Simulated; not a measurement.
Consider the optical edge of TlSb4F13 (I4/m).

It takes space group I4/m (No. 87, tetragonal). The conventional cell has a = 9.637 Å, b = 9.637 Å, c = 6.584 Å, α = 90.00°, β = 90.00°, γ = 90.00°. Tl has 8 F at 2.93 Å nearest. Nearest to Sb lie 3 F at 1.97 to 1.99 Å. F has 4 Sb at 2.67 Å and 8 F at 2.71 Å nearest. Nearest to F lie 1 Sb at 1.99 Å. Nearest to F lie 1 Sb at 1.97 Å. Farther neighbours and most contacts between anions are not listed.

```cif
data_structure
_symmetry_space_group_name_H-M 'P 1'
_symmetry_Int_Tables_number 1
_cell_length_a 7.5679
_cell_length_b 7.5679
_cell_length_c 7.5679
_cell_angle_alpha 100.907
_cell_angle_beta 100.907
_cell_angle_gamma 128.430
_cell_volume 305.73
loop_
_atom_site_label
_atom_site_type_symbol
_atom_site_fract_x
_atom_site_fract_y
_atom_site_fract_z
_atom_site_occupancy
Tl1 Tl 0.50000 0.50000 0.00000 1
Sb2 Sb 0.00669 0.27747 0.28415 1
Sb3 Sb 0.27747 0.99331 0.27078 1
Sb4 Sb 0.99331 0.72253 0.71585 1
Sb5 Sb 0.72253 0.00669 0.72922 1
F6 F 0.00000 0.00000 0.00000 1
F7 F 0.56104 0.87726 0.43830 1
F8 F 0.87726 0.43896 0.31622 1
F9 F 0.43896 0.12274 0.56170 1
F10 F 0.12274 0.56104 0.68378 1
F11 F 0.43017 0.33397 0.32193 1
F12 F 0.33397 0.01204 0.90379 1
F13 F 0.01204 0.10825 0.67807 1
F14 F 0.10825 0.43017 0.09621 1
F15 F 0.56983 0.66603 0.67807 1
F16 F 0.66603 0.98796 0.09621 1
F17 F 0.98796 0.89175 0.32193 1
F18 F 0.89175 0.56983 0.90379 1
```

Geometry: measured cell, ions relaxed with PBE. The runs that relaxed it are not among those shown. Spin-orbit coupling is left out unless a run names it.

A Bethe-Salpeter run (PBE orbitals; 4×4×4 mesh, bands v14 to c10, scissors 2.773 eV, screening to 150 eV, broadening 0.15 eV) has a direct gap of 7.66 eV among its transition levels and RPA ε∞ of 2.61 and 2.74.

Question: Predict the lowest singlet and triplet excitons.

The lowest singlet lies at 6.260 eV, 1.399 eV below the direct gap of 7.659 eV and is bright. The lowest triplet lies 1113 meV below the lowest singlet; electron-hole exchange lifts the singlet. Averaged over the axes and within the window, the tallest peak of ε₂ lies at 8.2 eV without the electron-hole interaction and at 6.3 eV with it (not always the same feature), and its height goes from 3.8 to 5.7; the share of the area under ε₂ that lies below the direct gap goes from 5 % (broadening alone) to 67 %. One cell of this mesh carries a screened Coulomb term of about 0.56 eV (Madelung constant of a cube times e² over ε∞ and the supercell's size, a rough estimate for this lattice), and the binding is 2.5 times that, so the term does not set it; only a second mesh can show it settled.

Limits: static screening, a rigid shift from a G0W0 run not at the basis limit; no spin-orbit coupling.

The run (G0W0 and BSE, PBE, TlSb4F13, 18 atoms, k-mesh 4×4×4, cutoff 420 eV, 496 empty bands, screening cutoff 150 eV, plasmon pole) took 94 s on 1 × NVIDIA H100 80GB HBM3 (shared by up to 6 runs) with 2 threads of AMD EPYC 7R13 (Zen 3), shared host.

[Paths, hosts, dates, memory and timing lines, banners, echoed tables and standing remarks are left out of the program output.]

[Logs are printed without paths, hosts, clocks, repeated set-up lines and the standing remarks that a program may print on its own settings, such as how far it seeks lower states.]

[Runs of the session that timed out or met a known fault of the program may be left out.]

[Cells called generated may have been cut or substituted from an entry of the Crystallography Open Database or the Materials Project.]

[Hosts, paths, dates, database ids (printed as entryN), source tags and the programs' standing remarks are cut or masked in the printed files.]
